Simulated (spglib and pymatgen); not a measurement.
Simulated powder pattern, Cu Kα, λ = 1.54184 Å (kinematic, ideal powder, no thermal factors, no anomalous dispersion; the 14 strongest lines at most, above 1 %, up to 2θ = 90°):

```
2θ (°)  I/Imax (%)
------  ----------
28.72           45
41.07          100
50.89           14
59.48           17
67.37           19
74.83           34
89.10           11
```

Q: To which candidate does the pattern belong?
A. TiRe, Pm-3m (No. 221), a = b = c = 3.1081 Å, α = β = γ = 90.00°
B. TiB2, P6/mmm (No. 191), a = b = 3.0259 Å, c = 3.2288 Å, α = β = 90.00°, γ = 120.00°
C. TiC, Fm-3m (No. 225), a = b = c = 4.3314 Å, α = β = γ = 90.00°
D. Ti2Re, P-3m1 (No. 164), a = b = 4.3728 Å, c = 2.8371 Å, α = β = 90.00°, γ = 120.00°

A: A, TiRe, Pm-3m (No. 221), a = b = c = 3.1081 Å, α = β = γ = 90.00°

Other candidates: TiC, DFT-relaxed, Materials Project mp-631; Ti2Re, DFT-relaxed, Materials Project mp-1018125; TiB2, DFT-relaxed, Materials Project mp-1145.

Structure: Materials Project mp-2179, relaxed with DFT. Worked out with spglib and pymatgen to 0.01 Å.
